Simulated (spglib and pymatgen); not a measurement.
An unreduced description of a crystal follows.

```cif
data_Mo2O8Tl4
_chemical_formula_sum 'Mo2 O8 Tl4'
_space_group_name_H-M_alt 'P 1'
_space_group_IT_number 1
_cell_length_a 10.35723
_cell_length_b 13.55387
_cell_length_c 10.70760
_cell_angle_alpha 142.186
_cell_angle_beta 121.126
_cell_angle_gamma 94.792
loop_
_space_group_symop_operation_xyz
  'x, y, z'
loop_
_atom_site_label
_atom_site_type_symbol
_atom_site_fract_x
_atom_site_fract_y
_atom_site_fract_z
_atom_site_occupancy
Mo1 Mo 0.08752 0.88296 0.21037 1
Mo2 Mo 0.08752 0.51630 0.51037 1
O1 O 0.55217 0.90732 0.21116 1
O2 O 0.08752 0.66940 0.99681 1
O3 O 0.62287 0.97802 0.81721 1
O4 O 0.08752 0.95659 0.43888 1
O5 O 0.62287 0.49194 0.50958 1
O6 O 0.08752 0.44267 0.28186 1
O7 O 0.55217 0.42124 0.90353 1
O8 O 0.08752 0.72986 0.72393 1
Tl1 Tl 0.08752 0.19963 0.86037 1
Tl2 Tl 0.08752 0.37986 0.70727 1
Tl3 Tl 0.08752 0.69963 0.36037 1
Tl4 Tl 0.08752 0.01940 0.01347 1
```

### Question
Determine the space group and list the independent atoms.

### Answer
Trigonal, point group -3m, Pearson symbol hP14; the primitive cell holds 14 atoms. Sites, in one of the equivalent choices of origin:

Space group P-3m1 (No. 164); a = b = 6.182 Å, c = 8.310 Å, α = β = 90.00°, γ = 120.00°

```tsv
atom	site	symmetry	x	y	z
Tl	2d	3m.	0.3333	0.6667	0.3198
Tl	1b	-3m.	0.0000	0.0000	0.5000
Tl	1a	-3m.	0.0000	0.0000	0.0000
Mo	2d	3m.	0.6667	0.3333	0.1833
O	6i	.m.	0.3569	0.1785	0.2570
O	2d	3m.	0.3333	0.6667	0.0302
```

The structure is the DFT-relaxed one (GGA, GGA+U or r2SCAN) of Materials Project entry mp-558755. Analysis: spglib and pymatgen, 0.01 Å.
